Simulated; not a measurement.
A geometry optimisation was started from the structure below. CAl3, start arrangement: centred triangle, atoms in the order Al-Al-C-Al.

```xyz
4

Al     0.0000     0.0000     0.0000
Al     2.2284     0.0000     0.0000
C     -1.1142     1.9298     0.0000
Al    -1.1142    -1.9298     0.0000
```
Charge 0, spin multiplicity 2.

### Question
Where does a relaxation with PBE-D3(BJ)/def2-TZVP, unrestricted take it?

### Answer
After 17 energy evaluations the energy has fallen by 384.4 kJ/mol and the atoms rearrange to a network that is a trans-bent chain Al–Al–C–Al. Against the start: No longer counted as bonds: Al1–Al4 (2.23 → 2.92 Å). Newly counted as bonds: C3–Al4 (3.86 → 1.84 Å). The end point (Cs): minimum.

Final geometry:
```xyz
4

Al     0.4312     0.0588     0.0000
Al     3.1289     0.7782     0.0000
C     -1.3809     0.4107     0.0000
Al    -2.1792    -1.2477     0.0000
```

Another start of this set ends 49.9 kJ/mol lower at this level (planar, 4 bonds (3 Al with 2 neighbours, 1 C with 2 neighbours); C2v). At the end point <S²> = 0.78. The multiplicity was held at 2; other spin states were not compared, and one may lie lower. Bonds are judged by distance (1.2 times the sum of covalent radii, 1.32 for bridging hydrogen, 1.5 where pieces are held stiffly; atoms across a flat four-ring of two O, N, S or halogen bridges, and doubly bridged s-block atoms, are not joined).
